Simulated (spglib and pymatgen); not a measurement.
Pr$_{2}$Zn$_{5}$Sn structure problem

Space group Cmcm (No. 63); a = 4.4642 Å, b = 16.5832 Å, c = 9.0530 Å, α = 90.00°, β = 90.00°, γ = 90.00°

```tsv
atom	site	symmetry	x	y	z
Pr	4c	m2m	0.0000	0.2059	0.2500
Pr	4a	2/m..	0.0000	0.0000	0.0000
Zn	8f	m..	0.0000	0.1855	0.6091
Zn	8f	m..	0.0000	0.6566	0.0151
Zn	4c	m2m	0.0000	0.3949	0.2500
Sn	4c	m2m	0.0000	0.5553	0.2500
```

**Question.** Compute the powder pattern for Cu Kα radiation (λ = 1.54184 Å).

**Answer.** Simulated powder pattern, Cu Kα, λ = 1.54184 Å (kinematic, ideal powder, no thermal factors, no anomalous dispersion; the 30 strongest lines at most, above 1 %, up to 2θ = 90°):

```
2θ (°)  I/Imax (%)       hkl
------  ----------  --------
27.51           11     (131)
28.60           39     (112)
31.55          6.6     (023)
32.39           14     (060)
32.49          100     (132)
33.66           67     (150)
33.91           16     (061)
36.34           41     (113)
38.15           32     (062)
39.56           11     (133)
39.83           21     (004)
40.41           52     (200)
44.43           10     (171)
44.45           21     (063)
45.43           10     (153)
47.98           15     (134)
48.29          7.8     (082)
52.71          6.8     (260)
53.11          8.2     (154)
53.75          8.5     (261)
53.83          8.4     (190)
56.78           20     (262)
58.04           14     (204)
61.62           16     (263)
67.71           17     (136)
68.51           11     (332)
69.01           15     (194)
69.20          7.8     (350)
71.36          6.7  (0 12 2)
85.35          8.4  (2 12 2)
```

The structure is the DFT-relaxed one (GGA, GGA+U or r2SCAN) of Materials Project entry mp-1189436. Worked out with spglib and pymatgen to 0.01 Å.
